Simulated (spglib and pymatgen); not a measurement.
The cell below is in an arbitrary setting: basis, origin, orientation and order of atoms are not standard.

```yaml
crystal:
  lattice:
    - [1.56280, -8.06959, -5.03348]
    - [1.56280, 8.06959, -5.03348]
    - [1.56280, -8.06959, 0.00000]
  atoms:
    - { symbol: Cd, position: [0.81599, 0.69207, 0.94541] }
    - { symbol: Cd, position: [0.14519, 0.36287, 0.94541] }
    - { symbol: Cd, position: [0.42873, 0.57933, 0.44541] }
    - { symbol: Cd, position: [0.75793, 0.25013, 0.44541] }
    - { symbol: Mg, position: [0.09452, 0.91354, 0.44541] }
    - { symbol: Mg, position: [0.47940, 0.02866, 0.94541] }
```

Task: Determine the space group and list the independent atoms.

Result: Orthorhombic, point group mmm, Pearson symbol oS12; the primitive cell holds 6 atoms. Sites, in one of the equivalent choices of origin:

Space group Cmcm (No. 63); a = 3.126 Å, b = 16.139 Å, c = 5.033 Å, α = β = γ = 90.00°

```csv
atom,site,symmetry,x,y,z
Mg,4c,m2m,0.0000,0.5576,0.2500
Cd,4c,m2m,0.0000,0.1082,0.7500
Cd,4c,m2m,0.0000,0.2210,0.2500
```

The structure is the DFT-relaxed one (GGA, GGA+U or r2SCAN) of Materials Project entry mp-1094804. Worked out with spglib and pymatgen to 0.01 Å.
